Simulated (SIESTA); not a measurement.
SIESTA 5.4.2, DFT, PBE, numerical atomic orbitals DZP, PseudoDojo PBE standard norm-conserving (rewritten from UPF to PSML): La2O3, long cell, atoms displaced (from the phase in space group 164, mp-1968) (O12La8), 20 atoms. Basis and mesh were picked for this test and aren't claimed converged.

```
Quantity                                                     Value
-------------------------------  ---------------------------------
cell                             3.93, 3.93, 24.45 Å; 90, 90, 120°
distance to the nearest atom                        2.28 to 2.69 Å
task                                                           scf
k mesh                                                       4×4×1
PAO.BasisSize                                                  DZP
PAO.EnergyShift                                            0.01 Ry
ElectronicTemperature                                        300 K
MaxSCFIterations                                               200
SCF.Mixer.Method                                             Pulay
SCF.Mixer.Weight                                              0.25
SCF.Mixer.History                                                6
SCF.DM.Tolerance                                            0.0001
Diag.ParallelOverK                                            true
SolutionMethod                                    diagon (default)
Diag.Algorithm                        Divide-and-Conquer (default)
SCF.Mix                                      Hamiltonian (default)
SCF.H.Tolerance                                 0.001 eV (default)
SCF.Mixer.Variant                                 stable (default)
k-points (reference run)                                        11
basis orbitals (reference run)                                 308
electrons (reference run)                                      160
real-space mesh (reference run)                          72×72×480
```

```xyz
20
Lattice="3.9308 0.0000 0.0000 -1.9654 3.4042 0.0000 0.0000 0.0000 24.4478" Properties=species:S:1:pos:R:3 pbc="T T T"
O      1.9954     1.1426     2.2231
O     -0.0212     2.2206     3.8897
O     -1.9218     3.3358     0.0003
O      1.9415     1.1663     8.2416
O     -0.0203     2.3033    10.0556
O     -0.0079     0.0243     6.0934
O      1.9400     1.1550    14.3899
O     -0.0418     2.2035    16.1358
O     -1.9188     3.4032    12.2434
O      1.9834     1.2020    20.4605
O     -0.0040     2.2024    22.3124
O     -1.8975     3.3772    18.3415
La     1.9553     1.1411     4.5694
La    -0.0409     2.2831     1.4817
La     1.9935     1.2107    10.7364
La     0.0542     2.2730     7.6006
La     1.9757     1.1337    16.7824
La     0.0200     2.2375    13.6948
La     1.9480     1.1261    22.9421
La     0.0053     2.2577    19.8256
```

The reference run has MeshCutoff = 1000 Ry; it is not itself proven converged. One run each, on a shared machine, so no times are given.

Measured:

```csv
setting,mesh,energy against the reference,difference in forces (largest component),difference in pressure
the reference,72×72×480,—,—,—
MeshCutoff = 600 Ry,54×54×384,+0.18 meV/atom,4.6 meV/Å,0.0038 GPa
MeshCutoff = 150 Ry,30×30×192,+2.9 meV/atom,53 meV/Å,0.0041 GPa
```

Q: How far does the result lie from the reference with MeshCutoff = 300 Ry?

A: mesh: 36×36×256; energy against the reference: +1.6 meV/atom; difference in forces (largest component): 9.1 meV/Å; difference in pressure: 0.018 GPa. Total energies are compared here; the mesh comes in steps, so neighbouring cutoffs can share one.
